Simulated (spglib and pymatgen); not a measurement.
A powder of Mg5(Si8Pt5)2 is cubic.

Simulated powder pattern, Cu Kα1, λ = 1.54056 Å (kinematic, ideal powder, no thermal factors, no anomalous dispersion; the 18 strongest lines at most, above 1 %, up to 2θ = 90°):

| 2θ (°) | I/Imax (%) |
|---|---|
| 12.15 | 22 |
| 14.04 | 25 |
| 19.91 | 21 |
| 23.39 | 25 |
| 24.44 | 85 |
| 30.90 | 36 |
| 31.72 | 14 |
| 34.84 | 12 |
| 37.03 | 28 |
| 40.45 | 100 |
| 47.83 | 68 |
| 51.75 | 17 |
| 64.39 | 16 |
| 73.57 | 29 |
| 78.42 | 16 |
| 78.86 | 18 |
| 87.49 | 12 |
| 88.77 | 11 |

**Question.** Assign Miller indices and find the cell.

**Answer.** Centring F, a = 12.6040 Å, b = 12.6040 Å, c = 12.6040 Å, α = 90.00°, β = 90.00°, γ = 90.00°. Lines: 12.15° (111), 14.04° (200), 19.91° (220), 23.39° (311), 24.44° (222), 30.90° (331), 31.72° (420), 34.84° (422), 37.03° (511)+(333), 40.45° (440), 47.83° (622), 51.75° (711)+(551), 64.39° (662), 73.57° (844), 78.42° (951)+(773), 78.86° (10 2 2)+(666), 87.49° (880), 88.77° (11 3 1)+(955). The structure behind the pattern has space group F-43m (No. 216); the lines alone need not fix it.

The structure is the DFT-relaxed one (GGA, GGA+U or r2SCAN) of Materials Project entry mp-30324. (spglib and pymatgen; tolerance 0.01 Å.)
